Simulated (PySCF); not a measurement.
Gas-phase reaction: 2 H2BNH2 → HBNH + BH3 + NH3

Method: PySCF energies plus ideal-gas RRHO corrections (1 bar). † marks an energy on the PBE0/def2-TZVP geometry and frequencies; other levels use their own. MP2 and CCSD(T) freeze the core. 6-31G* has spherical d functions here. All species are closed-shell singlets. B3LYP is the form with VWN-RPA correlation. H2BNH2, HBNH: computed as isolated molecules; such fragments, hydroxides, amides, oligomers or adducts are transient or little studied in the gas. MP2 isn't extrapolated to the basis-set limit. CCSD(T) isn't extrapolated to the basis-set limit.

```json
[
 {"level": "B3LYP/def2-TZVP†", "ΔH°(298 K), kJ": "273"},
 {"level": "CCSD(T)/def2-TZVPP†", "ΔH°(298 K), kJ": "[?]"},
 {"level": "HF/6-31G*", "ΔH°(298 K), kJ": "[?]"},
 {"level": "M06-2X/def2-TZVP†", "ΔH°(298 K), kJ": "285"},
 {"level": "MP2/def2-TZVPP†", "ΔH°(298 K), kJ": "[?]"},
 {"level": "PBE0/def2-SVP†", "ΔH°(298 K), kJ": "317"},
 {"level": "LDA/def2-TZVP†", "ΔH°(298 K), kJ": "[?]"},
 {"level": "ωB97M-V/def2-TZVP†", "ΔH°(298 K), kJ": "283"},
 {"level": "ωB97X-V/def2-TZVP†", "ΔH°(298 K), kJ": "287"}
]
```

Problem. Some entries are withheld; supply them.

Solution. 
- CCSD(T)/def2-TZVPP†, ΔH°(298 K), kJ: 272
- HF/6-31G*, ΔH°(298 K), kJ: 277
- MP2/def2-TZVPP†, ΔH°(298 K), kJ: 271
- LDA/def2-TZVP†, ΔH°(298 K), kJ: 334
